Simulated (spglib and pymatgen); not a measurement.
# PmMg structure problem

Space group Pm-3m (No. 221); a = 3.869 Å, b = 3.869 Å, c = 3.869 Å, α = 90.00°, β = 90.00°, γ = 90.00°

| atom | site | symmetry | x | y | z |
|---|---|---|---|---|---|
| Pm | 1b | m-3m | 0.5000 | 0.5000 | 0.5000 |
| Mg | 1a | m-3m | 0.0000 | 0.0000 | 0.0000 |

Problem. List the spots of the zero-order Laue zone for the beam along [010].

Solution. one of each Friedel pair, out to 0.78 1/Å (kinematic intensities, thin crystal, no double diffraction; above 0.5 % of the strongest):

```csv
hkl,g (1/Å),d (Å),I (%)
100,0.258,3.869,45
001,0.258,3.869,45
101,0.365,2.736,100
1 0 -1,0.365,2.736,100
200,0.517,1.935,53
002,0.517,1.935,53
201,0.578,1.730,15
2 0 -1,0.578,1.730,15
102,0.578,1.730,15
1 0 -2,0.578,1.730,15
202,0.731,1.368,26
2 0 -2,0.731,1.368,26
300,0.775,1.290,8.3
003,0.775,1.290,8.3
```

The structure is the DFT-relaxed one (GGA, GGA+U or r2SCAN) of Materials Project entry mp-569593. Analysis: spglib and pymatgen, 0.01 Å.
